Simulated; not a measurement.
# Ta2NCl2 MXene monolayer in a perpendicular field, part 2 of 3

Aim: how the Ta2NCl2 MXene monolayer screens a field along its normal, and what the field does to its bands. A positive field points along +c.

Plane-wave DFT, r2SCAN-D4, built-in PAW.

So far. Step 2 (Relaxing the slab): The lattice constant a goes from 3.155 to 3.050 Å.

### 3. Single point, field 0

A sawtooth potential applies the field, turning back in the middle of the vacuum. With the dipole correction the typed value is the field outside the slab. The induced dipole is small, so the SCF threshold is tight.

The cell differs from the one that the last finished run ended in (c 43.159 → 24.394 Å).

File input.yaml:

```yaml
crystal:
  lattice:
    - [3.0496806421, 0.0, 0.0]
    - [-1.524840321, 2.6411009095, 0.0]
    - [0.0, 0.0, 24.3939165193]
  atoms:
    - { symbol: Cl, position: [0.3333333333, 0.6666666667, 0.3689444453] }
    - { symbol: Ta, position: [0.6666666667, 0.3333333333, 0.4443692362] }
    - { symbol: "N", position: [0.0, 0.0, 0.5] }
    - { symbol: Ta, position: [0.3333333333, 0.6666666667, 0.5556307638] }
    - { symbol: Cl, position: [0.6666666667, 0.3333333333, 0.6310555547] }
kpoints:
  mp_grid: { grid: [18, 18, 1] }
  band_path:
    path: [[0, 0, 0], [0.5, 0, 0], [0.33333333, 0.33333333, 0], [0, 0, 0]]
    npoints: 16
hamiltonian:
  xc: r2scan
  dispersion: d4
scf:
  occupations: { method: fermi_dirac, width: 0.02585 }
  convergence: { dr2_threshold: 1.0e-10 }
efield:
  axis: 3
  dipole_correction: true
  ramp_position: 0.97
  ramp_width: 0.06
  amplitude: 0
output:
  dos: { projected: true, e_range: [-6, 5] }
  bader: true
  write_potential: true
  write_density: true
  volumetric_format: npy
  elf: true
```

The run is started by

```sh
$ dft run input.yaml --threads 4 --pin off --max-ram 6144MiB --backend cpu --events-out ev --progress --plain --runs-dir out
```

Numbers of over 12 decimals in the logs are rounded to 6 here.

What it wrote:

```text
[...]
Crystal: 5 atoms, lattice volume = 196.481 Å³
Basis set: ecut = 500 eV, 5045 PW (Γ), exchange–correlation on 96×96×720 points (64 copies of the dense FFT grid, shifted against one another)
Bands: 28, of which v1, the nominal top of the filled ones, is band 23 counted from 1 (22 counted from 0)
Symmetry: 6 space group operations
k-points: 37 of 324 (time reversal used)
[...]
SCF iter   1: F=—  HF=-22445.318432 eV  |F-HF|=—  |Δ(HF+E_count)|=         —  Δρ=7.22e-3  dr2=2.62e-1  dr2_τ=1.89e-1  ethr=1.77e-3  p=0.000 e·Å  D=1.55e-13 V/Å  ΔV_dip=-0.00 eV  dr2_dipole=7.54e-10  V_vac-E_F(+/−)=4.50/4.50 eV  ⟨swp⟩=8.9  Hψ=5836  notcnv=0
efield: sawtooth ramp at fractional position 0.9700 (set: `efield.ramp_position`, or a place that a band, a saddle search or an elastic batch's reference lends), width 0.0600; the density the first Hamiltonian is built on has a dipole p = 0.000 e·Å; the dipole correction subtracts the counter field D = 1.55e-13 V/Å, which shifts the + side's vacuum level by -0.00 eV against the − side's; the planar-averaged density in the ramp window peaks in size at 1.3e-5 e/Å³
[...]
SCF iter   2: F=—  HF=-22445.487224 eV  |F-HF|=—  |Δ(HF+E_count)|=   1.69e-1  Δρ=6.12e-3  dr2=4.15e-1  dr2_τ=1.39e-2  ethr=5.82e-4  p=-0.000 e·Å  D=-5.43e-6 V/Å  ΔV_dip=0.00 eV  dr2_dipole=7.27e-9  V_vac-E_F(+/−)=3.04/3.04 eV  ⟨swp⟩=3.6  Hψ=2192  notcnv=0  defer=18
[...]
SCF iter  11: F=-22445.424917 eV  HF=-22445.424917 eV  |F-HF|=1.27e-10  |Δ(HF+E_count)|=  2.58e-10  Δρ=6.92e-8  dr2=1.82e-11  dr2_τ=1.04e-12  ethr=1.00e-12  p=0.000 e·Å  D=1.52e-7 V/Å  ΔV_dip=-0.00 eV  dr2_dipole=4.03e-12  V_vac-E_F(+/−)=3.71/3.71 eV  ⟨swp⟩=6.9  Hψ=2795  notcnv=0
SCF 1 converged in 11 iterations: F = -22445.424917 eV  dr2 = 1.82e-11
[...]
NSCF: frozen V_eff on 49 k-points
efield: sawtooth ramp at fractional position 0.9700 (kept from the solve that this one continues, or follows in the run), width 0.0600; the density the first Hamiltonian is built on has a dipole p = 0.000 e·Å; the dipole correction subtracts the counter field D = 1.52e-7 V/Å, which shifts the + side's vacuum level by -0.00 eV against the − side's; the planar-averaged density in the ramp window peaks in size at 1.1e-6 e/Å³
[...]
SCF converged after 11 iterations
Free energy (F): -22445.424917 eV
[...]
Internal energy: -22445.422724 eV  (E = F + TS)
E sigma→0 (E₀):  -22445.423821 eV
Entropy (-TS):   -0.002193 eV (-0.439 meV/atom)
Fermi energy:    3.466940 eV
Dipole field:    D = -0.000003 V/Å  (p = -0.000003 e·Å, saw-weighted, corrected)
Work function:   Φ+ = 3.7135 eV   Φ− = 3.7135 eV
Levels:          The Fermi level and band energies are counted from a zero that moves with the ramp; work functions are not
[...]
--- Band table (eV; the first three rows and the last of 37) ---
  k-point 0: bands = [... 19 lower, -0.0814, 0.4562, 2.7408, 2.7408, 3.3796, 4.3075, 4.3075, 4.9344, ... 1 higher]
  k-point 1: bands = [... 19 lower, -0.1618, 0.5447, 2.5266, 2.8246, 3.5105, 4.1927, 4.3560, 4.9959, ... 1 higher]
  k-point 2: bands = [... 19 lower, -0.3617, 0.7338, 2.1185, 3.0712, 3.6519, 3.9281, 4.4861, 5.1723, ... 1 higher]
  k-point 36: bands = [... 19 lower, -3.1339, 2.6997, 3.4763, 3.4763, 3.7052, 5.6143, 5.6143, 7.0729, ... 1 higher]
--- Bader charges: 5 sites ---
  site symbol  charge [e]  shift [e]
     0     Cl     -0.6790     0.0022
     1     Ta      1.5883     0.0028
     2      N     -1.8186     0.0012
     3     Ta      1.5883     0.0028
     4     Cl     -0.6790     0.0022
  estimated error of the sums over rays = 4.0e-4 e
```

Wall time 20 s (4 threads of Intel Xeon Platinum 8488C (Sapphire Rapids), shared host); peak memory 1 GiB; 77 s of CPU time.

This step gave:

```yaml
energy_at_zero_smearing: -22445.4238 eV
work_function_upper_face: 3.714 eV
dipole_along_the_normal: -2.79e-6 e·Å
```

Running mean over a fixed 2.6 Å (it still follows the layers) of the planar mean; the ramp of the sawtooth is left out. The electron's electrostatic potential energy less the Fermi level by z:

```tsv
z (Å)	electron's electrostatic potential energy less the Fermi level (eV)
3	3.71
4	3.71
5	3.71
6	3.69
7	3.14
8	-1.68
9	-6.09
10	-12.4
11	-12.6
12	-12.4
13	-13.0
14	-12.4
15	-8.94
16	-3.48
17	1.76
18	3.64
19	3.71
20	3.71
21	3.71
```

The density of states has structure finer than the step of the table below, so its rows give means over 0.2 eV, whole bins alone (the curve runs from -6 to 1.14 eV). Peaks (eV: height): -5.83: 7.54, -1.73: 1.95, -1.62: 2.00, -0.98: 3.04, -0.24: 4.95, 0.20: 3.89, 0.45: 5.29.

Table of density of states by energy, zero at the Fermi level; means over each step:

energy (eV), density of states (states/eV a cell) and a bar:
```
     -5.8       4.44 ##############################
     -5.6       2.07 #############
     -5.4       2.06 ############
     -5.2       2.55 ################
     -5.0       2.16 #############
     -4.8       2.20 #############
     -4.6       2.10 #############
     -4.4       1.63 #########
     -4.2       1.29 #######
     -4.0       0.97 ####
     -3.8       0.95 ####
     -3.6       0.79 ###
     -3.4       0.66 ##
     -3.2       0.71 ##
     -3.0       0.89 ####
     -2.8       1.26 #######
     -2.6       1.51 ########
     -2.4       1.13 ######
     -2.2       0.65 ##
     -2.0       0.38 
     -1.8       0.92 ####
     -1.6       1.15 ######
     -1.4       1.14 ######
     -1.2       1.50 ########
     -1.0       2.32 ##############
     -0.8       2.18 #############
     -0.6       1.48 ########
     -0.4       2.57 ################
     -0.2       2.54 ################
      0.0       1.07 #####
      0.2       2.41 ###############
      0.4       3.54 #######################
      0.6       2.97 ###################
      0.8       1.93 ############
      1.0       2.04 ############
```

Projected DOS per atom over height of the atomic layer and energy from the Fermi level. Layers: Cl Ta N Ta Cl from below.

Ten even steps from '0' (0.04 states/eV) to '9' (1.74 states/eV), each cell a mean:
```
04040
05050
07170
03030
05050
03030
04140
02020
02020
01010
01010
02020
02020
01010
01010
10001
20002
40004
40004
50005
40004
53935
```
Columns: height of the atomic layer (Å) from 9 to 15.4 (not evenly spaced); rows upwards: energy from the Fermi level (eV) from -5.96 to 1.15.

The electronic bands at the labelled points (eV, zero at the Fermi level):

```tsv
point	band 19	band 20	band 21	band 22	band 23	band 24	band 25	band 26
Γ	-3.55	-3.55	-3.01	-0.73	-0.73	-0.09	0.84	0.84
halfway	-4.69	-4.35	-3.12	-1.11	-0.22	0.47	0.88	1.70
M	-5.17	-4.61	-4.29	-1.21	2.04	2.50	2.60	3.29
halfway	-6.25	-6.07	-2.76	-0.57	1.05	1.60	2.36	2.71
K	-6.60	-6.60	-0.77	0.01	0.01	0.24	2.15	2.15
halfway	-5.25	-5.17	-2.18	-1.71	-0.51	0.46	1.96	2.18
Γ	-3.55	-3.55	-3.01	-0.73	-0.73	-0.09	0.84	0.84
```

ELF in the ca plane at fractional y = 0.333, with atoms of Ta and Cl within 0.2 Å of it. It is the smooth field of the valence electrons, not physical close to the nuclei.

Values, 5 rows by 16 columns, each cell a mean:
```
0.00 0.00 0.00 0.00 0.00 0.02 0.20 0.35 0.39 0.51 0.23 0.26 0.37 0.81 0.80 0.24
0.00 0.00 0.00 0.00 0.00 0.00 0.02 0.09 0.52 0.48 0.17 0.37 0.51 0.55 0.85 0.34
0.00 0.00 0.00 0.00 0.00 0.02 0.21 0.35 0.39 0.51 0.22 0.27 0.38 0.80 0.80 0.24
0.00 0.00 0.00 0.00 0.00 0.10 0.62 0.74 0.28 0.27 0.54 0.27 0.24 0.41 0.29 0.04
0.00 0.00 0.00 0.00 0.00 0.10 0.64 0.76 0.27 0.27 0.56 0.26 0.22 0.40 0.27 0.03
```
Columns run along c (16.0 Å, from fractional 0.08 to 0.73 of the cell), rows up along a (3.0 Å). Atoms in or near the plane, at fractional coordinates: Ta at (0.44, 0.67), Cl at (0.63, 0.67).

Valence density in the ca plane at fractional y = 0.333, with atoms of Ta and Cl within 0.2 Å of it. It is the smooth field of the valence electrons, not physical close to the nuclei.

Values in e/Å³, 5 rows by 16 columns, each cell a mean:
```
0.0 0.0 0.0 0.0 0.0 0.2 0.5 2.7 0.6 0.2 0.3 1.0 1.1 0.1 0.0 0.0
0.0 0.0 0.0 0.0 0.0 0.1 1.0 4.2 1.3 0.2 0.3 1.1 1.1 0.2 0.0 0.0
0.0 0.0 0.0 0.0 0.0 0.2 0.5 2.7 0.7 0.2 0.3 1.0 1.1 0.1 0.0 0.0
0.0 0.0 0.0 0.0 0.1 0.5 0.4 0.4 0.4 0.5 0.7 0.3 0.2 0.0 0.0 0.0
0.0 0.0 0.0 0.0 0.1 0.5 0.4 0.4 0.4 0.5 0.7 0.3 0.2 0.0 0.0 0.0
```
Columns run along c (16.0 Å, from fractional 0.14 to 0.80 of the cell), rows up along a (3.0 Å). Atoms in or near the plane, at fractional coordinates: Ta at (0.44, 0.67), Cl at (0.63, 0.67).

Electrostatic potential energy in the ca plane at fractional y = 0.333, with atoms of Ta and Cl within 0.2 Å of it. With pseudopotentials it is smooth inside the atoms' cores, unlike the true potential.

Ten even steps from '0' (-48 eV) to '9' (7 eV), each cell a mean:
```
99999999999999999999987533478988788864589999
99999999999999999999986200158999888610058999
99999999999999999999985100048999998500038999
99999999999999999999986200158999888620158999
99999999999999999999888644578988778875689999
99999999999999999998888877888876567899999999
99999999999999999987788888898876557899999999
99999999999999999998888877888886667888999999
```
Columns run along c (16.0 Å, from fractional 0.08 to 0.73 of the cell; values clipped at the 3rd and 97th percentile), rows up along a (3.0 Å). Atoms in or near the plane, at fractional coordinates: Ta at (0.44, 0.67), Cl at (0.63, 0.67).

The work function of the upper face is 3.71 eV.

### 4. Single point, field 0.05 V/Å

input.yaml, as its differences from that of step 3:

```diff
@@ -27,6 +27,4 @@
   ramp_width: 0.06
-  amplitude: 0
+  amplitude: 0.05
 output:
-  dos: { projected: true, e_range: [-6, 5] }
-  bader: true
   write_potential: true
@@ -34,2 +32 @@
   volumetric_format: npy
-  elf: true
```

What it wrote:

```text
[...]
Crystal: 5 atoms, lattice volume = 196.481 Å³
Basis set: ecut = 500 eV, 5045 PW (Γ), exchange–correlation on 96×96×720 points (64 copies of the dense FFT grid, shifted against one another)
Bands: 28, of which v1, the nominal top of the filled ones, is band 23 counted from 1 (22 counted from 0)
Symmetry: 6 space group operations
k-points: 37 of 324 (time reversal used)
[...]
k-point 0: bands = [... 19 lower, -0.0814, 0.4561, 2.7407, 2.7407, 3.3794, 4.3074, 4.3074, 4.9343, ... 1 higher]
  k-point 1: bands = [... 19 lower, -0.1618, 0.5446, 2.5265, 2.8245, 3.5104, 4.1926, 4.3559, 4.9958, ... 1 higher]
  k-point 2: bands = [... 19 lower, -0.3617, 0.7337, 2.1184, 3.0711, 3.6518, 3.9280, 4.4860, 5.1722, ... 1 higher]
  k-point 36: bands = [... 19 lower, -3.1289, 2.6995, 3.4748, 3.4776, 3.7051, 5.6132, 5.6153, 7.0728, ... 1 higher]
[key lines of the parts left out:]
SCF converged after 12 iterations
Free energy (F): -22445.425369 eV
Fermi energy:    3.466832 eV
Dipole field:    D = 0.016647 V/Å  (p = 0.018075 e·Å, saw-weighted, corrected)
```

Run time: 12 s. Hardware: 4 threads; peak memory 1 GiB; 47 s of CPU time.

The dipole is 0.0181 e·Å.

### 5. Single point, field -0.05 V/Å

input.yaml, as its differences from that of step 4:

```diff
@@ -27,3 +27,3 @@
   ramp_width: 0.06
-  amplitude: 0.05
+  amplitude: -0.05
 output:
```

What it wrote:

```text
[...]
Crystal: 5 atoms, lattice volume = 196.481 Å³
Basis set: ecut = 500 eV, 5045 PW (Γ), exchange–correlation on 96×96×720 points (64 copies of the dense FFT grid, shifted against one another)
Bands: 28, of which v1, the nominal top of the filled ones, is band 23 counted from 1 (22 counted from 0)
Symmetry: 6 space group operations
k-points: 37 of 324 (time reversal used)
[...]
k-point 0: bands = [... 19 lower, -0.0814, 0.4561, 2.7407, 2.7407, 3.3794, 4.3074, 4.3074, 4.9343, ... 1 higher]
  k-point 1: bands = [... 19 lower, -0.1618, 0.5446, 2.5265, 2.8245, 3.5104, 4.1926, 4.3559, 4.9958, ... 1 higher]
  k-point 2: bands = [... 19 lower, -0.3617, 0.7337, 2.1184, 3.0711, 3.6518, 3.9280, 4.4860, 5.1722, ... 1 higher]
  k-point 36: bands = [... 19 lower, -3.1289, 2.6995, 3.4748, 3.4776, 3.7051, 5.6132, 5.6153, 7.0728, ... 1 higher]
[key lines of the parts left out:]
SCF converged after 12 iterations
Free energy (F): -22445.425369 eV
Fermi energy:    3.466832 eV
Dipole field:    D = -0.016647 V/Å  (p = -0.018075 e·Å, saw-weighted, corrected)
```

Elapsed: 12 s, on 4 threads; peak memory 1 GiB.

The dipole is -0.0181 e·Å.

### 6. Single point, field 0.1 V/Å

input.yaml, as its differences from that of step 5:

```diff
@@ -25,5 +25,5 @@
   dipole_correction: true
-  ramp_position: 0.97
-  ramp_width: 0.06
-  amplitude: -0.05
+  ramp_position: 0.9475
+  ramp_width: 0.1049
+  amplitude: 0.1
 output:
```

What it wrote:

```text
[...]
Crystal: 5 atoms, lattice volume = 196.481 Å³
Basis set: ecut = 500 eV, 5045 PW (Γ), exchange–correlation on 96×96×720 points (64 copies of the dense FFT grid, shifted against one another)
Bands: 28, of which v1, the nominal top of the filled ones, is band 23 counted from 1 (22 counted from 0)
Symmetry: 6 space group operations
k-points: 37 of 324 (time reversal used)
[...]
k-point 0: bands = [... 19 lower, -0.0814, 0.4559, 2.7405, 2.7405, 3.3792, 4.3071, 4.3071, 4.9340, ... 1 higher]
  k-point 1: bands = [... 19 lower, -0.1618, 0.5443, 2.5263, 2.8243, 3.5101, 4.1923, 4.3557, 4.9955, ... 1 higher]
  k-point 2: bands = [... 19 lower, -0.3617, 0.7334, 2.1181, 3.0708, 3.6515, 3.9278, 4.4858, 5.1720, ... 1 higher]
  k-point 36: bands = [... 19 lower, -3.1239, 2.6993, 3.4732, 3.4787, 3.7049, 5.6118, 5.6161, 7.0725, ... 1 higher]
[key lines of the parts left out:]
SCF converged after 12 iterations
Free energy (F): -22445.426725 eV
Fermi energy:    3.466573 eV
Dipole field:    D = 0.033294 V/Å  (p = 0.036152 e·Å, saw-weighted, corrected)
```

The job ended after 12 s (4 threads; peak memory 1 GiB; 47 s of CPU time).

The dipole is 0.0362 e·Å.

### 7. Atoms held, field 0.2 V/Å

input.yaml, as its differences from that of step 6:

```diff
@@ -27,3 +27,3 @@
   ramp_width: 0.1049
-  amplitude: 0.1
+  amplitude: 0.2
 output:
```

What it wrote:

```text
[...]
Crystal: 5 atoms, lattice volume = 196.481 Å³
Basis set: ecut = 500 eV, 5045 PW (Γ), exchange–correlation on 96×96×720 points (64 copies of the dense FFT grid, shifted against one another)
Bands: 28, of which v1, the nominal top of the filled ones, is band 23 counted from 1 (22 counted from 0)
Symmetry: 6 space group operations
k-points: 37 of 324 (time reversal used)
[...]
k-point 0: bands = [... 19 lower, -0.0819, 0.4547, 2.7393, 2.7393, 3.3778, 4.3059, 4.3059, 4.9328, ... 1 higher]
  k-point 1: bands = [... 19 lower, -0.1622, 0.5431, 2.5250, 2.8230, 3.5088, 4.1910, 4.3544, 4.9943, ... 1 higher]
  k-point 2: bands = [... 19 lower, -0.3619, 0.7321, 2.1169, 3.0696, 3.6501, 3.9265, 4.4845, 5.1707, ... 1 higher]
  k-point 36: bands = [... 19 lower, -3.1143, 2.6979, 3.4692, 3.4802, 3.7038, 5.6085, 5.6170, 7.0712, ... 1 higher]
[key lines of the parts left out:]
SCF converged after 12 iterations
Free energy (F): -22445.432148 eV
Fermi energy:    3.465293 eV
Dipole field:    D = 0.066598 V/Å  (p = 0.072314 e·Å, saw-weighted, corrected)
```

The job ended after 12 s (4 threads; peak memory 1 GiB; 47 s of CPU time).

The dipole is 0.0723 e·Å.

### 8. Single point, field 0.3 V/Å

input.yaml, as its differences from that of step 7:

```diff
@@ -25,6 +25,8 @@
   dipole_correction: true
-  ramp_position: 0.9475
-  ramp_width: 0.1049
-  amplitude: 0.2
+  ramp_position: 0.9446
+  ramp_width: 0.1108
+  amplitude: 0.3
 output:
+  dos: { projected: true, e_range: [-6, 5] }
+  bader: true
   write_potential: true
@@ -32 +34,2 @@
   volumetric_format: npy
+  elf: true
```

What it wrote:

```text
[...]
Crystal: 5 atoms, lattice volume = 196.481 Å³
Basis set: ecut = 500 eV, 5045 PW (Γ), exchange–correlation on 96×96×720 points (64 copies of the dense FFT grid, shifted against one another)
Bands: 28, of which v1, the nominal top of the filled ones, is band 23 counted from 1 (22 counted from 0)
Symmetry: 6 space group operations
k-points: 37 of 324 (time reversal used)
[...]
k-point 36: bands = [... 19 lower, -3.1053, 2.6954, 3.4640, 3.4806, 3.7016, 5.6039, 5.6167, 7.0686, ... 1 higher]
--- Bader charges: 5 sites ---
  site symbol  charge [e]  shift [e]
     0     Cl     -0.6884     0.0022
     1     Ta      1.5836     0.0028
     2      N     -1.8186     0.0012
     3     Ta      1.5930     0.0028
     4     Cl     -0.6696     0.0022
  estimated error of the sums over rays = 4.2e-4 e
[key lines of the parts left out:]
SCF converged after 13 iterations
Free energy (F): -22445.441188 eV
Fermi energy:    3.462831 eV
Dipole field:    D = 0.099923 V/Å  (p = 0.108499 e·Å, saw-weighted, corrected)
```

Wall time 21 s (4 threads); peak memory 1 GiB; 81 s of CPU time.

The dipole is 0.108 e·Å.

### 9. Response, atoms held

This step: plane-wave DFT, r2SCAN-D4, built-in PAW; response to a field along the normal, atoms held.

The dipoles give the slope, and the difference of two potentials shows where the field is screened.

This step gave:

```yaml
equivalent_conductor_thickness_p_eps_0ae: 8.122 Å
distance_between_the_outer_atoms: 6.394 Å
```

Table of dipole of the cell by applied field:

```tsv
applied field (V/Å)	dipole of the cell (e·Å)
-0.050	-0.0181
0.000	-2.8e-6
0.050	0.0181
0.100	0.0362
0.200	0.0723
0.300	0.108
```

Local field over the applied field, running mean. From the potentials at -0.05 and 0.05 V/Å; running mean over 2.5 Å. Local field over applied field against z:

z (Å), local field over applied field and a bar from the least value:
```
        5      0.997 ##############################
        6      0.977 #############################
        7      0.843 #########################
        8      0.513 ################
        9      0.207 #######
       10      0.072 ###
       11      0.038 ##
       12     -0.017 
       13      0.014 #
       14      0.055 ##
       15      0.136 #####
       16      0.374 ############
       17      0.728 ######################
       18      0.948 ############################
       19      0.994 ##############################
       20      0.999 ##############################
```

The induced electron density oscillates, so the rows of the table below give means over windows of 1 Å about each position, cut where the curve ends. Its maxima inside the range that stand out by 2 % of the span (Å: e/Å³ per V/Å): 8.1: 0.00382, 10.7: 0.0016, 11.9: 2.3e-4, 13.0: 2.8e-4, 14.6: 0.00130. Its minima: 9.8: -0.00130, 11.4: -2.8e-4, 12.5: -2.3e-4, 13.7: -0.0016, 16.3: -0.00382.

Electrons, planar mean, per unit field. The induced electron density by z; means over each step:

```tsv
z (Å)	induced electron density (e/Å³ per V/Å)
5	1.4e-5
6	1.2e-4
7	9.6e-4
8	0.00318
9	9.8e-4
10	-3.1e-4
11	6.6e-4
12	6.0e-6
13	-1.0e-4
14	-6.8e-4
15	1.5e-4
16	-0.00281
17	-0.00187
18	-2.8e-4
19	-3.3e-5
20	-4.2e-6
```

By hand: between -0.05 and 0.05 V/Å the dipole changes by 0.03615 e·Å, a slope of 0.3615 e·Å²/V. A perfect conductor of thickness t has p = ε₀AEt, so t = 180.95 × 0.3615 / 8.055 = 8.12 Å (e/ε₀ = 180.95 V·Å, A in Å²).

The induced dipole is that of a conductor 8.12 Å thick.

(Part 2 of 3 ends here.)

[Logs are printed without paths, hosts, clocks, repeated set-up lines and the standing remarks that a program may print on its own settings, such as how far it seeks lower states.]

[Hosts, paths, dates, database ids (printed as entryN), source tags and the programs' standing remarks are cut or masked in the printed files.]

[Maps of the electrostatic potential energy from the program leave out the sawtooth potential of an applied field or a dipole correction, so their vacuum need not be flat; planar profiles and work functions include it.]

[The density of states shown here was stored with 400 of the rows of the run's finer table, so its peaks can read low, often by over a quarter, or be missed, and its means over a window can be off by a tenth or more.]
